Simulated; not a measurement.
# LaAl3Cu with a Al vacancy: spectral function in the small cell's zone, part 2 of 4

Aim: the bands of LaAl3Cu with a Al vacancy unfolded onto the small cell's zone, to see what the defect does to them. Spin–orbit coupling is left out of the bands unless a step names it.

DFT, PBEsol+U, plane-wave PAW, default files, scalar-relativistic.

So far: The host crystal; Relaxation.

## (4) Unfolding onto the small cell

The supercell folds the bands of 4 small cells together. Projecting each state on the small cell's wave vectors undoes that and gives the initial-state part of what angle-resolved photoemission maps, without matrix elements.

input.yaml

```yaml
crystal:
  lattice:
    - [4.2798539, -4.2798539, 0.0]
    - [-6.41978085, -2.13992695, 5.33419121]
    - [-2.13992695, -6.41978085, -5.33419121]
  atoms:
    - { symbol: La, position: [0.5101378838, 0.7567913096, 0.7367500458] }
    - { symbol: La, position: [1.0036826534, 0.4958701715, 0.5086256621] }
    - { symbol: La, position: [0.483561856, 0.2413743379, 0.2541298285] }
    - { symbol: La, position: [1.00990338, 1.0132499542, -0.0067913096] }
    - { symbol: Cu, position: [0.1136680322, 0.3735320435, 0.1349392055] }
    - { symbol: Cu, position: [0.6377112788, 0.14408362, 0.8662248389] }
    - { symbol: Cu, position: [0.1401475023, 0.8837751611, 0.60591638] }
    - { symbol: Cu, position: [0.6249248058, 0.6150607945, 0.3764679565] }
    - { symbol: Al, position: [0.4946571633, 0.8598390537, 0.3649625103] }
    - { symbol: Al, position: [0.9964298985, 0.6214298985, 0.1285701015] }
    - { symbol: Al, position: [0.5002193801, 0.3850374897, 0.8901609463] }
    - { symbol: Al, position: [0.9955418812, 0.1205418812, 0.6294581188] }
    - { symbol: Al, position: [0.999858681, 0.8653534611, 0.3655105132] }
    - { symbol: Al, position: [0.4961485426, 0.6211485426, 0.1288514574] }
    - { symbol: Al, position: [0.9999842669, 0.3844894868, 0.8846465389] }
    - { symbol: Al, position: [0.869166273, 0.1379580812, 0.3671691723] }
    - { symbol: Al, position: [0.4096133909, 0.9052143324, 0.0831248972] }
    - { symbol: Al, position: [0.9124760443, 0.6668751028, 0.8447856676] }
    - { symbol: Al, position: [0.401622636, 0.3828308277, 0.6120419188] }
kpoints:
  mp_grid: { grid: [6, 6, 6] }
scf:
  occupations: { method: fermi_dirac, width: 0.05 }
  n_extra_bands: 21
hamiltonian:
  xc: pbesol
  pseudopotentials: { kind: paw }
  hubbard: [{ species: La, l: f, u_eff: 6 }]
output:
  forces: true
  stress: true
  dos:
    projected:
      site_lists:
        La: [0, 1, 2, 3]
        Cu: [4, 5, 6, 7]
        Al: [8, 9, 10, 11, 12, 13, 14, 15, 16, 17, 18]
    de: 0.05
    e_range: [-30, 12]
    method: { smearing: { sigma: 0.1, scheme: gaussian } }
  eigenstates:
    kpoints:
      - [0.0, 0.0, 0.0]
      - [0.0, -0.08333333, -0.08333333]
      - [0.0, -0.16666667, -0.16666667]
      - [0.0, -0.25, -0.25]
      - [0.0, -0.33333333, -0.33333333]
      - [0.0, -0.41666667, -0.41666667]
      # [... 33 more points ...]
      - [0.34960833, -0.0244125, 0.32519583]
      - [0.41953, -0.129295, 0.290235]
    e_range: [-9.0, 4.0]
    unfold: { supercell_matrix: [[-1, 1, 0], [0, -1, -2], [-2, -1, -2]] }
```

Run with:

```
> dft run input.yaml --threads 4 --pin off --max-ram 12288MiB --backend cpu --events-out ev --progress --plain --runs-dir out
```

Numbers of over 12 decimals in the logs are rounded to 6 here.

Log:

```text
[...]
Crystal: 19 atoms, lattice volume = 390.829 Å³
Basis set: ecut = 420 eV, 7623 PW (Γ), exchange–correlation on 90×120×120 points (8 copies of the dense FFT grid, shifted against one another)
Bands: 98, of which v1, the nominal top of the filled ones, is band 77 counted from 1 (76 counted from 0)
Symmetry: 2 space group operations
[...]
k-points: 68 of 216 (time reversal used)
[...]
SCF iter   1: F=—  HF=-56852.732975 eV  |F-HF|=—  |Δ(HF+E_count)|=         —  Δρ=7.48e-1  dr2=2.06e3  ethr=3.10e-3  ⟨swp⟩=10.2  Hψ=33446  notcnv=0
[...]
SCF iter  17: F=-56776.202751 eV  HF=-56776.202751 eV  |F-HF|=1.76e-8  |Δ(HF+E_count)|=   6.93e-8  Δρ=3.01e-6  dr2=2.19e-8  ethr=6.54e-11  ⟨swp⟩=23.4  Hψ=55669  notcnv=0
SCF 1 converged in 17 iterations: F = -56776.202751 eV  dr2 = 2.19e-8
[...]
SCF converged after 17 iterations
Free energy (F): -56776.202751 eV
[...]
Internal energy: -56776.139447 eV  (E = F + TS)
E sigma→0 (E₀):  -56776.171099 eV
Entropy (-TS):   -0.063304 eV (-3.332 meV/atom)
Fermi energy:    9.269240 eV
[...]
--- Forces (eV/Å), atoms counted from 1 ---
  atom   1  La     0.00105457     0.00020316     0.01662357
  atom   2  La    -0.00045125     0.00024197    -0.00334384
  atom   3  La     0.00045125    -0.00024197    -0.00334384
  atom   4  La    -0.00105457    -0.00020316     0.01662357
  atom   5  Cu     0.00544714    -0.00738399     0.01138046
  atom   6  Cu    -0.00563791    -0.00094895     0.00356633
  atom   7  Cu     0.00563791     0.00094895     0.00356633
  atom   8  Cu    -0.00544714     0.00738399     0.01138046
  atom   9  Al     0.00893561     0.02475010    -0.00880099
  atom  10  Al     0.00000000     0.00000000    -0.00084873
  atom  11  Al    -0.00893561    -0.02475010    -0.00880099
  atom  12  Al     0.00000000     0.00000000     0.00873132
  atom  13  Al     0.00181158    -0.01285793    -0.00876298
  atom  14  Al     0.00000000    -0.00000000    -0.00955526
  atom  15  Al    -0.00181158     0.01285793    -0.00876298
  atom  16  Al    -0.01067223    -0.01093823     0.00644932
  atom  17  Al    -0.00111017     0.01136057    -0.01629197
  atom  18  Al     0.00111017    -0.01136057    -0.01629197
  atom  19  Al     0.01067223     0.01093823     0.00644932
  max |Σ_I F_I| component: 3.29e-5 eV/Å
--- Stress (GPa, compression-positive) ---
       -1.005213       0.271358       0.000000
        0.271358      -0.610426      -0.000000
        0.000000      -0.000000      -3.155333
  P = ⅓ Tr σ = -1.5903 GPa (-15.903 kbar)
--- Band table (eV; the first three rows and the last of 68) ---
  k-point 0: bands = [... 73 lower, 8.7414, 9.0576, 9.3819, 9.5599, 9.7334, 9.8620, 10.4717, 10.4850, ... 17 higher]
  k-point 1: bands = [... 73 lower, 8.7179, 8.8626, 9.1085, 9.3678, 9.7812, 10.0425, 10.4814, 10.5618, ... 17 higher]
  k-point 2: bands = [... 73 lower, 8.5752, 8.7257, 8.9303, 9.1401, 9.7818, 10.0259, 10.4177, 10.5402, ... 17 higher]
  k-point 67: bands = [... 73 lower, 8.7829, 8.9383, 8.9404, 9.4506, 9.5154, 9.8273, 9.9902, 10.7493, ... 17 higher]
Occupation matrices written to <dir>
```

The job ended after 2.2 min (4 threads of Intel Xeon 6975P-C (Granite Rapids), shared host; peak memory 4.6 GiB; 8.8 min of CPU time).

Numbers from this step:

```yaml
pressure: -1.590 GPa
zero_of_energy: Fermi level
share_of_occupied_states_in_no_projected_shell: 0.006 of the occupied states in the window
dos_at_the_fermi_level: 7.690 states/eV/cell
```

A(k,E), total over k along the path and E. Zero: Fermi level.

Ten even steps from '_' (0.03 eV⁻¹) to '@' (5.28 eV⁻¹), each cell a mean:
```
..::::==++==--====::::--::--==::::::--..........::++====--::
--::--==::..----::______::::::::::--::....----::--::--==**++
**==--............____________::::::::--==****--..__..--====
::::______________..____....__..--......==::--++==========--
..::________________::::....::------::--....__..--==--......
____::______________________..::....::..________....::::..__
....::::::..______________..::--::::............::----------
------==----::............::::::::------::----++++==--::--==
--::....----==------======--::..____::--========::::::..::::
............::--------::--::........::......::..........____
--::::--::....::::::....::----------::::::--::........::____
**######%%@@@@@@@@@@@@@@@@%%##**************++========++****
####**********++++++====++####%%%%%%####################%%%%
==============----::..::::::::::::::::--====--::::::::::::::
____....::..::::::::--::::..________..::____....________....
__________..::::::::----..________....________..________....
______________::::::::::::..........____________::....::....
____________::..________..::......________________....____..
__________..________________..::::..______________________::
__________________________________..__________________....__
______....__________________________..__________......______
::::::________________________________..::::::::____________
```
Columns: k along the path (Å⁻¹) from 0 to 4.06 (not evenly spaced); rows upwards: E (eV) from -8.7 to 3.47.

Peaks of A(k,E) at the labelled points: for each region the eleven nearest the zero at most, each over 6 % of that point's highest, and the highest may be left out; weight and spread sum the levels within three half widths or 0.3 eV, so near peaks share levels. Peaks of the spectral function, the first 40 of 66 rows:

```
point  weight on  E (eV)  A (1/eV)  weight near the peak  rms spread of levels (eV)
    Γ      total   -2.48     2.814                 1.043                      0.107
    Γ      total   -2.06       1.3                 0.378                      0.076
    Γ      total   -1.16     3.374                 1.688                      0.107
    Γ      total   -0.98     3.423                 1.664                      0.099
    Γ      total   -0.54     3.035                 0.887                      0.014
    Γ      total     0.3     0.683                 0.333                      0.146
    Γ      total    0.46     0.673                 0.295                      0.117
    Γ      total    1.22     1.248                 0.443                      0.132
    Γ      total    1.84     2.835                 1.642                      0.155
    Γ      total    2.12     4.343                 3.003                      0.188
    Γ      total    2.22     4.476                 2.402                       0.12
    X      total   -3.02     6.759                 3.835                      0.137
    X      total    -2.9     6.627                 3.552                      0.119
    X      total   -2.02     3.764                   1.2                      0.056
    X      total   -1.44     3.044                 0.893                      0.046
    X      total   -0.96     2.367                 0.701                      0.039
    X      total   -0.22      0.48                 0.105                          0
    X      total    0.46     0.832                  0.31                      0.089
    X      total    1.84     0.624                 0.295                      0.172
    X      total     2.1     0.619                 0.302                      0.187
    X      total    2.62     2.833                 0.881                      0.067
    X      total     3.1     3.031                 0.868                      0.044
    P      total   -4.26     2.223                 0.882                      0.097
    P      total   -2.94     7.811                  3.85                       0.11
    P      total   -2.22     1.119                 0.279                      0.078
    P      total   -1.92     1.572                 0.416                      0.063
    P      total    -1.6      2.27                 0.935                      0.117
    P      total    -1.2     3.355                 1.605                      0.111
    P      total   -0.24     0.486                 0.091                          0
    P      total    0.42     0.881                 0.298                      0.128
    P      total    1.02     2.885                 0.894                      0.024
    P      total    2.52     0.501                 0.127                      0.021
    P      total    3.48     3.638                  1.33                      0.042
    N      total    -2.6     3.538                  1.64                      0.117
    N      total   -1.96     1.321                 0.358                      0.047
    N      total   -1.14     0.601                 0.137                      0.081
    N      total   -0.72     2.667                 0.935                      0.074
    N      total     0.1     3.252                 1.107                      0.069
    N      total    0.98     2.084                  0.78                      0.079
    N      total    1.12     1.992                 1.285                      0.178
```

The DOS has structure finer than the step of the table below, so its rows give means over 1 eV, whole bins alone (the curve runs from -18.2 to 3.27 eV). Peaks (eV: height): total -16.3: 72.6, -3.3: 53.8; Cu 3d -3.3: 46.6; Al 3p -16.3: 2.89, -3.4: 4.90, -0.9: 8.60, 2.6: 3.69; La 5d -0.3: 4.61, 1.3: 4.63, 2.9: 5.41; Al 3s -6.6: 2.14, -5.1: 2.32, -4.2: 2.37, 2.6: 2.09.

* holds the states left over by the projection beside any projected weight of its own, shared among the starred shells. The DOS by E, zero at the Fermi level; means over each step; 7 of 11 lines; values in states/eV/cell:

```
E (eV)  total    Cu 3d   Al 3p    La 5d   Al 3s    Cu 4s    La 6s
   -17   1.54  0.00122  0.0684  0.00210  0.0177  0.00836  0.00164
   -16   22.5   0.0229   0.770   0.0377   0.126   0.0591   0.0274
   -15      0        0       0        0       0        0        0
   -14      0        0       0        0       0        0        0
   -13      0        0       0        0       0        0        0
   -12      0        0       0        0       0        0        0
   -11      0        0       0        0       0        0        0
   -10      0        0       0        0       0        0        0
    -9  0.159   4.1e-4  0.0178  0.00223  0.0744   0.0229   0.0392
    -8   2.27   0.0152   0.543   0.0623    1.06    0.240    0.282
    -7   3.73   0.0781    1.18    0.257    1.64    0.251    0.190
    -6   4.07    0.170    1.38    0.450    1.43    0.387    0.127
    -5   5.65    0.554    1.73    0.730    1.76    0.566    0.156
    -4   11.7     6.39    2.30    0.756    1.64    0.266    0.208
    -3   34.7     28.6    3.18     1.15   0.782    0.428    0.285
    -2   8.72     1.84    3.90     1.29   0.903    0.259    0.279
    -1   12.7    0.893    7.04     3.19   0.696    0.165    0.196
     0   8.47    0.421    3.56     3.48   0.388    0.103    0.102
     1   7.26    0.206    2.24     3.17   0.627    0.222    0.150
     2   10.4    0.213    2.96     4.09    1.29    0.313    0.247
```

Simulated valence spectra by photon energy, shown to 13 eV, since a deeper line would dwarf them at some energies; the 100 % can be that line's tail at the edge; this run's widths, added to any smearing of the DOS itself: Gaussian 0.45 eV, Lorentzian 0.1 eV plus 0.03 an eV of depth. Table of intensity by binding energy, zero at the Fermi level; values in % of the maximum within 13 eV:

```
binding energy (eV)  21.2 eV  40.8 eV  1486.7 eV  2984.3 eV  5950 eV
               -1.0    0.967    0.397      0.464      0.760     1.37
               -0.5     2.62    0.782      0.913       1.55     2.65
                0.0     29.0     6.04       7.20       13.2     21.7
                0.5     56.3     12.5       14.4       26.1     43.0
                1.0     49.3     12.9       14.4       25.2     41.9
                1.5     34.9     11.3       12.6       20.9     35.2
                2.0     26.1     12.2       13.4       19.7     31.7
                2.5     36.7     27.1       28.3       33.5     43.8
                3.0     88.7     86.6       86.9       88.0     90.1
                3.5     77.0     75.7       75.9       77.2     80.0
                4.0     29.4     22.7       24.5       30.3     42.7
                4.5     17.1     9.51       11.6       18.1     32.1
                5.0     14.4     6.17       8.52       16.0     32.5
                5.5     12.3     4.86       7.22       14.7     31.7
                6.0     8.94     3.54       5.41       11.4     24.8
                6.5     7.00     2.95       4.72       10.2     22.6
                7.0     5.31     2.43       4.13       9.28     21.3
                7.5     3.85     1.99       3.64       8.55     20.5
                8.0     2.22     1.34       2.63       6.43     16.1
                8.5     1.19    0.813       1.69       4.26     11.1
                9.0    0.482    0.387      0.759       1.95     5.14
                9.5    0.292    0.286      0.563       1.51     4.08
               10.0    0.220    0.262      0.542       1.52     4.21
               10.5    0.177    0.260      0.569       1.66     4.68
               11.0    0.148    0.272      0.628       1.90     5.42
               11.5        -    0.298      0.723       2.24     6.47
               12.0        -    0.342      0.865       2.73     7.95
               12.5        -    0.411       1.07       3.45     10.1
```

Maxima picked by a test of local sharpness, so broad peaks and shoulders can be missing; peaks within 0.45 eV of a curve's cut are left out. Valence peaks, by row:

```
photon energy (eV)  binding energy (eV)  height (% of the maximum within 13 eV)  main shell  its share (%)
              21.2                  3.2                                     100       Cu 3d          82.99
              21.2                  0.5                                    56.5       La 5d          92.61
              40.8                 16.3                                   42.26       La 5p          98.85
              40.8                  3.2                                     100       Cu 3d          95.93
              40.8                  0.9                                   13.02       La 5d          48.43
              1487                 16.3                                   120.8       La 5p          99.56
              1487                  3.2                                     100       Cu 3d          94.57
              1487                  0.8                                   14.65       La 5d           60.7
              2984                 16.3                                   402.5       La 5p          99.73
              2984                  5.2                                   16.39       Al 3s          40.39
              2984                  3.2                                     100       Cu 3d          88.08
              2984                 0.55                                   26.26       La 5d          73.04
              5950                 16.3                                    1193       La 5p           99.8
              5950                 5.25                                   34.36       Al 3s          43.46
              5950                  3.2                                     100       Cu 3d          74.63
              5950                  0.6                                    43.2       La 5d          70.31
```

[end of part 2 of 4]

[Logs are printed without paths, hosts, clocks, repeated set-up lines and the standing remarks that a program may print on its own settings, such as how far it seeks lower states.]

[Hosts, paths, dates, database ids (printed as entryN), source tags and the programs' standing remarks are cut or masked in the printed files.]

[Maps of the electrostatic potential energy from the program leave out the sawtooth potential of an applied field or a dipole correction, so their vacuum need not be flat; work functions include it.]
